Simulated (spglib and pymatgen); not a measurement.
Space group Cmcm (No. 63); a = 3.6495 Å, b = 10.7778 Å, c = 4.5877 Å, α = β = γ = 90.00°

| atom | site | symmetry | x | y | z |
|---|---|---|---|---|---|
| Tm | 4c | m2m | 0.0000 | 0.1391 | 0.7500 |
| Au | 4c | m2m | 0.0000 | 0.5888 | 0.2500 |

Problem. Decompose the zone-centre vibrations into irreducible representations and say which are IR or Raman active.

Solution. Point group mmm, 4 atoms in the primitive cell, 12 modes. Γ = 2Ag + 2B1g + 2B3g + 2B1u + 2B2u + 2B3u. Acoustic: B1u + B2u + B3u. IR active: B1u + B2u + B3u. Raman active: 2Ag + 2B1g + 2B3g. Silent: none. (Labels as in phonopy's character tables, standard setting.)

Coordinates from mp-1017507 of the Materials Project (computed, not measured). By spglib and pymatgen, symprec 0.01 Å.
